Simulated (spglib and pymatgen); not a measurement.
**ScZnPd: one structure**

```yaml
crystal:
  lattice:
    - [2.14653, -4.55886, 0.00000]
    - [2.14653, 4.55886, 0.00000]
    - [0.00000, 0.00000, 5.25138]
  atoms:
    - { symbol: Sc, position: [0.70683, 0.29317, 0.25000] }
    - { symbol: Sc, position: [0.29317, 0.70683, 0.75000] }
    - { symbol: Zn, position: [0.00000, 0.00000, 0.50000] }
    - { symbol: Zn, position: [0.00000, 0.00000, 0.00000] }
    - { symbol: Pd, position: [0.40354, 0.59646, 0.25000] }
    - { symbol: Pd, position: [0.59646, 0.40354, 0.75000] }
```

**Question.** Compute the reciprocal basis b1, b2, b3 (a_i·b_j = 2π δ_ij).

**Answer.** rows in 1/Å:
```
 1.4636  -0.6891   0.0000
 1.4636   0.6891   0.0000
 0.0000   0.0000   1.1965
```

Zone volume 2.413 Å⁻³.

**Question.** How many irreducible k-points remain of a Γ-centred 11×11×8 mesh, with time reversal?

**Answer.** 180 of 968.

The structure is the DFT-relaxed one (GGA, GGA+U or r2SCAN) of Materials Project entry mp-1071720. (spglib and pymatgen; tolerance 0.01 Å.)
